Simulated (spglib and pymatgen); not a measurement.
Space group P4₂/mnm (No. 136); a = b = 9.4472 Å, c = 4.6791 Å, α = β = γ = 90.00°

```
atom  site  symmetry       x       y       z
----  ----  --------  ------  ------  ------
Na      4f      m.2m  0.3586  0.3586  0.0000
Na      8i       m..  0.0262  0.3416  0.0000
Co      4g      m.2m  0.1769  0.1769  0.5000
O       8i       m..  0.1952  0.5402  0.0000
```

All Co atoms are moved by 0.15 Å along [010], the rest is kept.

Problem. What space group results, and how do the sites split?

Solution. Orthorhombic, point group mm2 (order 4, from 16), Pearson symbol oP24. Geometry alone; nothing is said of energy. Sites in one of the equivalent settings:

Space group Pmn2₁ (No. 31); a = 4.6791 Å, b = c = 9.4472 Å, α = β = γ = 90.00°

| atom | site | symmetry | x | y | z |
|---|---|---|---|---|---|
| Na | 2a | m.. | 0.0000 | 0.3914 | 0.6413 |
| Na | 2a | m.. | 0.0000 | 0.1086 | 0.3586 |
| Na | 2a | m.. | 0.5000 | 0.2762 | 0.1584 |
| Na | 2a | m.. | 0.0000 | 0.7762 | 0.3416 |
| Na | 2a | m.. | 0.0000 | 0.0916 | 0.0262 |
| Na | 2a | m.. | 0.0000 | 0.4084 | 0.9738 |
| Co | 2a | m.. | 0.0000 | 0.4269 | 0.3390 |
| Co | 2a | m.. | 0.0000 | 0.0731 | 0.6928 |
| O | 2a | m.. | 0.0000 | 0.2902 | 0.1952 |
| O | 2a | m.. | 0.0000 | 0.2098 | 0.8048 |
| O | 2a | m.. | 0.5000 | 0.0548 | 0.0402 |
| O | 2a | m.. | 0.0000 | 0.5548 | 0.4598 |

Coordinates from mp-28824 of the Materials Project (computed, not measured). (spglib and pymatgen; tolerance 0.01 Å.)
